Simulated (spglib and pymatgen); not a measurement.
**ZrAu in P4/mmm**

Space group P4/mmm (No. 123); a = b = 3.1657 Å, c = 3.9175 Å, α = β = γ = 90.00°

```tsv
atom	site	symmetry	x	y	z
Zr	1a	4/mmm	0.0000	0.0000	0.0000
Au	1d	4/mmm	0.5000	0.5000	0.5000
```

In a 2×2×2 supercell of the conventional cell, repeated periodically, the Zr atom at (0.0000, 0.0000, 0.0000) of the first cell is replaced by Sc; no atom relaxes.

Problem. Give the symmetry of the changed crystal and its independent sites.

Solution. Tetragonal, point group 4/mmm (order 16, from 16), Pearson symbol tP16. (No energy is implied.) Sites in one of the equivalent settings:

Space group P4/mmm (No. 123); a = b = 6.3313 Å, c = 7.8351 Å, α = β = γ = 90.00°

```json
[
 {"atom": "Sc", "site": "1a", "symmetry": "4/mmm", "x": "0.0000", "y": "0.0000", "z": "0.0000"},
 {"atom": "Zr", "site": "1b", "symmetry": "4/mmm", "x": "0.0000", "y": "0.0000", "z": "0.5000"},
 {"atom": "Zr", "site": "2f", "symmetry": "mmm.", "x": "0.0000", "y": "0.5000", "z": "0.0000"},
 {"atom": "Zr", "site": "2e", "symmetry": "mmm.", "x": "0.0000", "y": "0.5000", "z": "0.5000"},
 {"atom": "Zr", "site": "1c", "symmetry": "4/mmm", "x": "0.5000", "y": "0.5000", "z": "0.0000"},
 {"atom": "Zr", "site": "1d", "symmetry": "4/mmm", "x": "0.5000", "y": "0.5000", "z": "0.5000"},
 {"atom": "Au", "site": "8r", "symmetry": "..m", "x": "0.2500", "y": "0.2500", "z": "0.2500"}
]
```

The structure is the DFT-relaxed one (GGA, GGA+U or r2SCAN) of Materials Project entry mp-1215274. Worked out with spglib and pymatgen to 0.01 Å.
